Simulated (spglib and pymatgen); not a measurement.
Space group Pnma (No. 62); a = 11.728 Å, b = 6.657 Å, c = 5.363 Å, α = 90.00°, β = 90.00°, γ = 90.00°

```
atom  site  symmetry       x       y       z
----  ----  --------  ------  ------  ------
Na      4b        -1  0.0000  0.0000  0.5000
Sm      4c       .m.  0.2788  0.2500  0.4999
Ge      4c       .m.  0.0955  0.2500  0.9407
O       4c       .m.  0.0442  0.7500  0.1809
O       8d         1  0.1708  0.0456  0.7909
O       4c       .m.  0.1088  0.2500  0.2653
```

Primitive lattice vectors (Å):
```
11.7281   0.0000   0.0000
 0.0000   6.6565   0.0000
 0.0000   0.0000   5.3627
```

**Question.** Compute the reciprocal basis b1, b2, b3 (a_i·b_j = 2π δ_ij).

**Answer.** rows in 1/Å:
```
0.5357  0.0000  0.0000
0.0000  0.9439  0.0000
0.0000  0.0000  1.1717
```

Zone volume 0.5925 Å⁻³.

**Question.** Reduce the Γ-centred 2×4×4 Monkhorst–Pack mesh by symmetry and time reversal: how many points are left?

**Answer.** 18 of 32.

Structure: Materials Project mp-555904, relaxed with DFT. By spglib and pymatgen, symprec 0.01 Å.
